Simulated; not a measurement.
## Cs2HgSe2 (Pbam): excitons and absorption by GW and BSE

Aim: the lowest excitons of Cs2HgSe2 (Pbam), their binding, and the absorption edge.

Program: an electronic-structure code. Level of theory: G0W0 and the Bethe-Salpeter equation on PBE, plane waves, PAW. Results are calculated unless marked as measured.

## Step 1: Starting point

The structure is orthorhombic, space group Pbam (No. 55). Conventional cell: a = 8.185 Å, b = 10.330 Å, c = 4.711 Å, α = 90.00°, β = 90.00°, γ = 90.00°. Cs has 6 Se at 3.66 to 3.72 Å and 1 Cs at 3.87 Å nearest. Nearest to Hg lie 2 Se at 2.41 Å. Nearest to Se lie 1 Hg at 2.41 Å and 6 Cs at 3.66 to 3.72 Å. Farther neighbours and most contacts between anions are not listed.

The cell and positions come from the Crystallography Open Database and are kept as given unless a step says otherwise. Spin-orbit coupling is left out unless a step names it.

## Step 2: The shift of the conduction bands

Now the one-shot GW correction: screening in the RPA, then the self-energy of the levels asked for. This step takes PAW set soft_1 files.

This step: G0W0 on PBE, plane waves, PAW; PAW set soft_1.

Input file input.yaml:

```yaml
crystal:
  lattice:
    - [8.1849, 0.0, 0.0]
    - [0.0, 10.3302, 0.0]
    - [0.0, 0.0, 4.7112]
  atoms:
    - { symbol: Cs, position: [0.39222, 0.83311, 0.5] }
    - { symbol: Cs, position: [0.60778, 0.16689, 0.5] }
    - { symbol: Cs, position: [0.89222, 0.66689, 0.5] }
    - { symbol: Cs, position: [0.10778, 0.33311, 0.5] }
    - { symbol: Hg, position: [0.5, 0.5, 0.0] }
    - { symbol: Hg, position: [0.0, 0.0, 0.0] }
    - { symbol: Se, position: [0.23025, 0.59445, 0.0] }
    - { symbol: Se, position: [0.76975, 0.40555, 0.0] }
    - { symbol: Se, position: [0.73025, 0.90555, 0.0] }
    - { symbol: Se, position: [0.26975, 0.09445, 0.0] }
kpoints:
  mp_grid: { grid: [2, 2, 4] }
hamiltonian:
  xc: pbe
  pseudopotentials: { kind: paw, paw: { folder: soft_1 } }
scf:
  occupations: { method: fixed }
gw:
  n_empty_bands: 1043
  ecut_chi: 110.0
  qp_bands: [v3, c3]
  qp_kpoints: band_edges
  screening: { model: contour_deformation }
```

Command:

```console
$ dft run input.yaml --threads 2 --pin off --max-ram 92160MiB --backend cuda --events-out ev --progress --plain --runs-dir out --devices 1 --max-vram 13GiB
```

Numbers of over 12 decimals in the logs are rounded to 6 here.

The log of the run:

```text
GPUs: using 1 of 1 available (devices: 1).
Engine: dft, x86_64-unknown-linux-gnu
Pseudopotentials: kind: paw
Pseudopotential: Cs, paw, valence charge 9, recommended cutoff 420 eV (normal), soft_1/Cs.paw
Pseudopotential: Hg, paw, valence charge 20, recommended cutoff 420 eV (normal), soft_1/Hg.paw
Pseudopotential: Se, paw, valence charge 16, recommended cutoff 420 eV (normal), soft_1/Se.paw
Functional definition: PBE
  parameter kappa = 0.804
  parameter beta = 0.066725
  exchange = pbe_x(kappa = kappa, mu = beta*pi^2/3)
  correlation = pbe_c(beta = beta)
device memory: the entry about to start is reckoned to put 3.6 GiB on a device that reports 45.0 GiB free (of which the cap on the GPU budget leaves the run 13.0 GiB)
GPU FFT provider: cuFFT
GPU libraries: cuBLAS 13.8.2, cuFFT 12.4.0, cuSOLVER 12.3.4
Crystal: 10 atoms, lattice volume = 398.340 Å³
Basis set: ecut = 420 eV, 7743 PW (Γ)
Bands: 84, of which v1, the nominal top of the filled ones, is band 70 counted from 1 (69 counted from 0)
Symmetry: 8 space group operations
Space group: Pbam (ITA 55), of the structure as read, at distance tolerance 7.4e-5 Å
k-points: 12 of 16
Non-local potential: Cs, projectors of the file, l = 0: 3, l = 1: 2, l = 2: 2, l = 3: 2
Non-local potential: Hg, projectors of the file, l = 0: 3, l = 1: 2, l = 2: 2, l = 3: 1
Non-local potential: Se, projectors of the file, l = 0: 2, l = 1: 2, l = 2: 3, l = 3: 1
PAW form: soft (Blöchl's): semilocal exchange-correlation on the pseudo side does not see the compensation charge
PAW one-centre angular grid: Cs, 194 points (default); XC on 64 Gauss nodes
[...]
k-point 11: bands = [... 66 lower, 4.4959, 4.4959, 5.0727, 5.0727, 7.5731, 7.5731, 8.3470, 8.3470, ... 10 higher]
--- G₀W₀: contour deformation, 7 samples at zero and on the imaginary axis and 1 off it, 16 q-points, 1043 empty bands' worth ---
  eigenvalues of the whole cell's RPA ε∞ on this k-mesh (on a slab, of 1 + 4πα/V) = 3.3175, 3.6068, 4.5780; static W/v taken at q = 0 is 0.257078
  bands read: the sum over 1113 bands ends inside a degenerate multiplet in 9 slots, whose members it reads at an even weight; the widest, k=3: bands 1113 to 1114 (counted from 1) at 1/2 each
  gw.qp_kpoints: band_edges: 12 of 12 stored k-points solved, in 1 pass; an edge of the gap read off the rows below is read off those points alone
    ik  band        ε_KS         Σx   Σc(E_QP)       V_xc       Z   E_QP_lin       E_QP  E_QP is
     0    68      4.9859   -17.5731     2.0308   -14.5485  0.7510     3.9668     3.9921  root
     0    69      5.1111   -17.4270     1.9878   -14.4541  0.7519     4.1021     4.1260  root
     0    70      5.1461   -17.5869     1.9945   -14.6060  0.7524     4.1359     4.1597  root
     0    71      7.1768    -9.4146    -2.9887   -12.8669  0.8032     7.6431     7.6404  root
     0    72      8.0338    -5.1090    -3.1682    -8.5557  0.8093     8.3134     8.3123  root
     0    73      8.2945   -10.6045    -3.3280   -14.5849  0.7858     8.9544     8.9469  root
     1    68      4.7043   -17.0712     2.0862   -13.9830  0.7466     3.6736     3.7024  root
     1    69      4.8464   -17.2206     2.0480   -14.1659  0.7503     3.8123     3.8397  root
[...]
11    70      5.0727   -17.5896     1.9920   -14.6114  0.7524     4.0622     4.0866  root
    11    71      7.5731    -5.0437    -3.0504    -8.3459  0.8118     7.8258     7.8249  root
    11    72      7.5731    -5.0437    -3.0504    -8.3459  0.8118     7.8258     7.8249  root
    11    73      8.3470   -10.3413    -3.3903   -14.4101  0.7872     9.0338     9.0255  root
[key lines of the parts left out:]
SCF converged after 10 iterations
Free energy (F): -72199.938719 eV
Fermi energy:    5.173163 eV
```

Elapsed: 85 s, on 1 × NVIDIA H100 80GB HBM3 (shared by 6 runs) with 2 threads of AMD EPYC 7R13 (Zen 3), shared host; peak memory 5.3 GiB; 2.4 min of CPU time.

The column dr2 measures how far the density is from self-consistency, as an energy; F and HF (Harris–Foulkes) agree once it is small.

This step gave:

```
bands summed                                 : 1113
RPA ε∞ on this mesh (eigenvalues)            : 3.318, 3.607, 4.578
plane waves in the screening matrix          : 1017
q-points in the mesh                         : 16
G0W0 gap on the mesh                         : 3.446 eV
k of the valence top                         : -0.5, 0, 0
k of the conduction bottom                   : 0, 0, 0
starting gap on the mesh                     : 2.004 eV
Z at the valence top                         : 0.7532
Z at the conduction bottom                   : 0.8032
least direct G0W0 gap on the computed points : 3.481 eV
```

The gap on the mesh goes from 2.00 eV to 3.45 eV, a correction of +1.44 eV. Between the two edge states, bare exchange in place of the xc potential would open the gap by 6.40 eV, and correlation takes back 4.96 eV.

The least gap on the mesh changes by +1.442 eV and the levels at the start's least direct gap part by 1.450 eV; the latter is taken as a rigid shift (scissors) of the empty bands in the next step.

## Step 3: The Bethe-Salpeter equation

Optical absorption needs the electron-hole interaction, solved here in a basis of vertical transitions on the mesh. The screening is rebuilt for this mesh, statically, with 647 empty bands and 150 eV, which need not match the G0W0 run that gave the shift.

This step: Bethe-Salpeter equation with static RPA screening on PBE, plane waves, PAW; PAW set soft_1.

input.yaml: that of step 2 with these lines changed.

```diff
@@ -24,6 +24,14 @@
 gw:
-  n_empty_bands: 1043
-  ecut_chi: 110.0
-  qp_bands: [v3, c3]
-  qp_kpoints: band_edges
-  screening: { model: contour_deformation }
+  n_empty_bands: 647
+  ecut_chi: 150
+  qp_bands: [v1, c1]
+  qp_kpoints: []
+  bse:
+    transition_bands: [v12, c7]
+    qp_source: scissors
+    spin: both
+    broadening: 0.15
+    e_max: 9
+    de: 0.1
+    n_excitons: 12
+    scissors: 1.45
```

The log of the run:

```text
GPUs: using 1 of 1 available (devices: 1).
[...]
GPU FFT provider: cuFFT
GPU libraries: cuBLAS 13.8.2, cuFFT 12.4.0, cuSOLVER 12.3.4
Crystal: 10 atoms, lattice volume = 398.340 Å³
Basis set: ecut = 420 eV, 7743 PW (Γ)
Bands: 84, of which v1, the nominal top of the filled ones, is band 70 counted from 1 (69 counted from 0)
Symmetry: 8 space group operations
[...]
k-points: 12 of 16
[...]
GPU buffer pool allocated for 138240 grid points (all kernels)
[...]
SCF iter   1: F=—  HF=-72205.750035 eV  |F-HF|=—  |Δ(HF+E_count)|=         —  Δρ=4.04e-2  dr2=1.64e1  ethr=3.10e-3  ⟨swp⟩=4.7  Hψ=3071  notcnv=0  defer=118
[...]
SCF iter  10: F=-72199.938719 eV  HF=-72199.938719 eV  |F-HF|=1.47e-8  |Δ(HF+E_count)|=   3.09e-7  Δρ=1.38e-6  dr2=1.56e-8  ethr=7.14e-11  ⟨swp⟩=14.5  Hψ=4899  notcnv=0
SCF 1 converged in 10 iterations: F = -72199.938719 eV  dr2 = 1.56e-8
[...]
NSCF: frozen V_eff on 12 k-points
[...]
G₀W₀ screening: q 1/12
[... further progress lines ...]
BSE kernel: spin channel 1/2
BSE solve: spin channel 1/2
BSE kernel: spin channel 2/2
BSE solve: spin channel 2/2
SCF converged after 10 iterations
Free energy (F): -72199.938719 eV
[...]
Internal energy: -72199.938719 eV  (E = F + TS)
E sigma→0 (E₀):  -72199.938719 eV
Fermi energy:    5.173163 eV
[...]
--- Band table (eV; the first three rows and the last of 12) ---
  k-point 0: bands = [... 66 lower, 4.8315, 4.9859, 5.1111, 5.1461, 7.1768, 8.0338, 8.2945, 8.8750, ... 10 higher]
  k-point 1: bands = [... 66 lower, 4.6053, 4.7043, 4.8464, 4.8545, 7.5854, 8.0473, 8.1582, 8.8896, ... 10 higher]
  k-point 2: bands = [... 66 lower, 4.4693, 4.5926, 4.6310, 4.8666, 7.9747, 8.0084, 8.0294, 8.1734, ... 10 higher]
  k-point 11: bands = [... 66 lower, 4.4959, 4.4959, 5.0727, 5.0727, 7.5731, 7.5731, 8.3470, 8.3470, ... 10 higher]
--- G₀W₀: static screening alone, 16 q-points, 647 empty bands' worth ---
[...]
no quasiparticle row is asked (gw.qp_kpoints: []): no self-energy is formed
--- BSE, the full Hamiltonian: transition bands 59..77 (1-based), QP source scissors Δ = 1.4500 eV, η = 0.1500 eV ---
  direct gap over the transition bands E_g = 3.4807 eV
  independent-particle ε₂ (isotropic): the first peak in photon energy that reaches 0.5 of the largest value on the photon grid stands at 4.8000 eV
  singlet: D = 1488 transitions (at most N_k N_v N_c = 16·12·8), matrices of 4.45 MB by symmetry, their asymmetry as assembled 1.15e-17
    solver: dense (1488 poles)
    ε₂ (isotropic): the first peak in photon energy that reaches 0.5 of the largest value on the photon grid stands at 4.1000 eV
    lowest excitons Ω (binding E_g − Ω): Ω1 = 2.8373 eV (0.6434 eV) Ω2 = 2.8600 eV (0.6207 eV) Ω3 = 2.9799 eV (0.5008 eV)
  triplet (exchange-off; dark — its exciton energies are the physical product): D = 1488 transitions (at most N_k N_v N_c = 16·12·8), matrices of 4.45 MB by symmetry, their asymmetry as assembled 1.02e-17
    solver: dense (1488 poles)
[...]
```

Wall time 58 s (1 × NVIDIA H100 80GB HBM3 (shared by 6 runs) with 2 threads); peak memory 3.7 GiB.

bse_excitons_triplet.tsv:

```text
# bse excitons: channel = triplet (dark — its exciton energies are the physical product), n_excitons = 12 (ranked ascending in energy_ev)
# transition_bands = [59, 77] (1-based inclusive; [v12, c7]), kernel dimension D = 1488 (at most N_k N_v N_c = 16 x 12 x 8), memory of the matrices that symmetry leaves = 4449920 bytes
# qp_source = scissors, shift_ev = 1.450000
# broadening_ev = 0.150000
# hamiltonian = full (excitation and de-excitation coupled)
# exchange_cutoff = none
# solver = dense
# direct_gap_ev = 3.480727
# matrix_asymmetry = 1.022734e-17
# rank	energy_ev	weight_ang2	binding_ev
1	2.627665	0.000000e0	0.853062
2	2.637164	0.000000e0	0.843563
3	2.722690	0.000000e0	0.758037
4	2.791741	0.000000e0	0.688986
5	3.079781	1.315062e0	0.400946
6	3.087052	0.000000e0	0.393675
7	3.091745	1.358058e-2	0.388982
8	3.111630	1.783244e0	0.369097
9	3.161780	0.000000e0	0.318947
10	3.184577	0.000000e0	0.296150
11	3.200341	0.000000e0	0.280386
12	3.207018	1.661472e1	0.273709
```

Numbers from this step:

* RPA ε∞ on this mesh (eigenvalues): 3.316, 3.605, 4.576
* lowest singlet exciton: 2.837 eV
* binding of the lowest state below the direct gap: 0.6434 eV
* first strong exciton (over a fiftieth of the strongest listed): 3.217 eV
* direct gap of the transition levels: 3.481 eV
* transitions in the window: 1488
* lowest triplet exciton: 2.628 eV
* triplet binding: 0.8531 eV

The binding is 1.1 times the screened Coulomb term of one mesh cell (0.59 eV), so it is not shown settled.

The lowest singlet stands at 2.837 eV, 0.643 eV under the least direct gap on its mesh.

Singlet. Lines of the exciton spectrum (strongest = 100):

```csv
position (eV),lines merged,label,"weight, relative"
2.837,1,binding 0.643 eV,0.0
2.860,1,binding 0.621 eV,0.0
2.980,1,binding 0.501 eV,0.0
3.134,2,binding 0.347 eV,0.6
3.142,1,binding 0.338 eV,0.0
3.217,1,binding 0.264 eV,69
3.241,1,binding 0.240 eV,0.0
3.254,1,binding 0.227 eV,0.0
3.269,1,binding 0.211 eV,100
3.296,1,binding 0.184 eV,0.0
3.302,1,binding 0.179 eV,0.0
```

Labels count from the least direct gap. A state built on deeper or higher bands can be bound though it lies near or above that gap.

The ε₂ has structure finer than the step of the table below, so its rows give means over 0.5 eV, whole bins alone (the curve runs from 0 to 9 eV). Peaks (eV: height): BSE xx 4.40: 4.90, 5.30: 4.70, 6.80: 5.66; BSE yy 3.30: 1.79, 4.40: 2.52, 5.30: 3.54, 7.00: 1.92; BSE zz 3.20: 1.24, 5.00: 2.59, 6.60: 3.73, 8.00: 1.11; no interaction, no local fields xx 5.80: 13.5; no interaction, no local fields yy 5.80: 4.90, 8.00: 1.60.

Lorentzian half-width 0.15 eV; transition window only. Limits: finite bands, cutoff and mesh; no spin-orbit coupling; coarse k mesh; exciton not shown settled in the k mesh. Table of ε₂ by photon energy; means over each step:

```
photon energy (eV)  BSE xx   BSE yy   BSE zz  no interaction, no local fields xx  no interaction, no local fields yy  no interaction, no local fields zz
               0.5  0.0135  0.00866  0.00584                              0.0152                             0.00629                             0.00366
               1.0  0.0291   0.0190   0.0128                              0.0322                              0.0133                             0.00776
               1.5  0.0503   0.0337   0.0228                              0.0534                              0.0222                              0.0129
               2.0  0.0844   0.0601   0.0412                              0.0831                              0.0347                              0.0202
               2.5   0.155    0.131   0.0951                               0.130                              0.0554                              0.0327
               3.0   0.437    0.703    0.578                               0.217                              0.0987                              0.0620
               3.5    1.91     1.18    0.727                               0.443                               0.291                               0.251
               4.0    3.18     1.85    0.840                                1.77                               0.938                               0.584
               4.5    4.40     2.26     1.04                                5.86                                1.86                               0.853
               5.0    4.27     2.30     2.20                                7.22                                3.00                               0.952
               5.5    4.07     2.93     1.49                                11.3                                3.75                                1.70
               6.0    4.18     2.45     1.52                                9.98                                3.62                                1.94
               6.5    4.66     1.65     2.52                                5.74                                2.37                                2.05
               7.0    4.35     1.71     1.44                                3.20                                1.37                                1.54
               7.5    1.87    0.945    0.829                                1.11                                1.12                                1.71
               8.0   0.698    0.868    0.861                               0.592                                1.49                                1.43
               8.5   0.341    0.513    0.428                               0.478                                1.34                                1.23
```

Lorentzian half-width 0.15 eV; transition window only. Table of ε₁ by photon energy:

```
photon energy (eV)  BSE xx  BSE yy   BSE zz  no interaction, no local fields xx  no interaction, no local fields yy  no interaction, no local fields zz
               0.0    3.14    2.25     1.90                                3.87                                2.26                                1.82
               0.5    3.16    2.26     1.91                                3.90                                2.27                                1.83
               1.0    3.23    2.31     1.94                                3.97                                2.30                                1.85
               1.5    3.36    2.39     2.00                                4.11                                2.36                                1.88
               2.0    3.58    2.54     2.10                                4.33                                2.45                                1.93
               2.5    3.94    2.81     2.29                                4.68                                2.60                                2.02
               3.0    4.67    3.48     2.77                                5.22                                2.83                                2.16
               3.5    5.50    2.65     2.07                                6.18                                3.29                                2.46
               4.0    5.10    3.14     2.25                                8.32                                3.40                                2.23
               4.5    3.05    2.06     2.43                                8.13                                3.86                                2.32
               5.0    2.79    2.31     1.68                                5.81                                3.12                                2.40
               5.5   0.931   0.520     1.02                                5.63                                2.55                                2.37
               6.0   0.997   0.402     1.43                               -3.81                              -0.215                                1.22
               6.5   0.622  0.0681     2.09                               -4.32                              -0.108                                1.53
               7.0   -2.78  0.0447   -0.399                               -4.45                              -0.376                               0.629
               7.5   -2.66  -0.154  -0.0122                               -3.10                               0.464                               0.214
               8.0   -1.55  -0.219    0.147                               -1.96                               0.285                               0.233
               8.5  -0.950  -0.231  -0.0257                               -1.34                              -0.177                               0.427
               9.0  -0.562  0.0476    0.320                               -1.09                              -0.430                              -0.394
```

[end of part 1 of 2]

[Paths, hosts, dates, memory and timing lines, banners, echoed tables and standing remarks are left out of the program output.]

[Logs are printed without paths, hosts, clocks, repeated set-up lines and the standing remarks that a program may print on its own settings, such as how far it seeks lower states.]

[Runs of the session that timed out or met a known fault of the program may be left out.]

[Cells called generated may have been cut or substituted from an entry of the Crystallography Open Database or the Materials Project.]

[Hosts, paths, dates, database ids (printed as entryN), source tags and the programs' standing remarks are cut or masked in the printed files.]
